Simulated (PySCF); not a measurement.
Gas-phase reaction: 2 GaCl₂ + GaH → 3 GaCl + HCl

Computed with PySCF and rigid-rotor harmonic-oscillator thermochemistry at 1 bar. † marks an energy on the PBE0/def2-TZVP geometry and frequencies; other levels use their own. MP2 and CCSD(T) freeze the core. Open shells (unrestricted): GaCl₂ (multiplicity 2); the rest are closed-shell singlets. Ga: all electrons, no relativistic terms. GaCl₂, GaH: computed as isolated molecules; such fragments, hydroxides, amides, oligomers or adducts are transient or little studied in the gas. MP2 isn't extrapolated to the basis-set limit. CCSD(T) isn't extrapolated to the basis-set limit.

PBE/def2-SVP gives ΔH°(298 K) = -186 kJ.

Question: What do MP2/def2-SVP†, CCSD(T)/def2-TZVPP†, PBE0/def2-SVP† give?

Answer: MP2/def2-SVP†: -151 kJ; CCSD(T)/def2-TZVPP†: -186 kJ; PBE0/def2-SVP†: -172 kJ. For scale, ΔH°(298 K) is -186 kJ at this level, -202 kJ at ωB97M-V/def2-TZVP†, and runs from -235 to -124 kJ over the 20 levels computed († marks an energy on the PBE0/def2-TZVP geometry).
